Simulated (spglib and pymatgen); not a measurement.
Space group P-4c2 (No. 116); a = 5.451 Å, b = 5.451 Å, c = 10.126 Å, α = 90.00°, β = 90.00°, γ = 90.00°

```csv
atom,site,symmetry,x,y,z
K,2d,-4..,0.5000,0.5000,0.5000
Bi,2a,2.22,0.0000,0.0000,0.2500
F,4f,..2,0.2667,0.2667,0.7500
F,8j,1,0.2016,0.1785,0.1086
```

In the conventional cell, repeated periodically, the Bi atom at (0.0000, 0.0000, 0.2500) of the first cell is removed; no atom relaxes.

### Question
What space group results, and how do the sites split?

### Answer
Orthorhombic, point group 222 (order 4, from 8), Pearson symbol oS30. Geometry alone; nothing is said of energy. Sites in one of the equivalent settings:

Space group C222 (No. 21); a = 7.709 Å, b = 7.709 Å, c = 10.126 Å, α = 90.00°, β = 90.00°, γ = 90.00°

```json
[
 {"atom": "K", "site": "4j", "symmetry": "..2", "x": "0.0000", "y": "0.5000", "z": "0.2500"},
 {"atom": "Bi", "site": "2d", "symmetry": "222", "x": "0.5000", "y": "0.5000", "z": "0.5000"},
 {"atom": "F", "site": "4e", "symmetry": "2..", "x": "0.2667", "y": "0.0000", "z": "0.0000"},
 {"atom": "F", "site": "4h", "symmetry": ".2.", "x": "0.5000", "y": "0.2333", "z": "0.5000"},
 {"atom": "F", "site": "8l", "symmetry": "1", "x": "0.0115", "y": "0.8099", "z": "0.1414"},
 {"atom": "F", "site": "8l", "symmetry": "1", "x": "0.1901", "y": "0.0115", "z": "0.3586"}
]
```

Structure: Materials Project mp-1106389, relaxed with DFT. (spglib and pymatgen; tolerance 0.01 Å.)
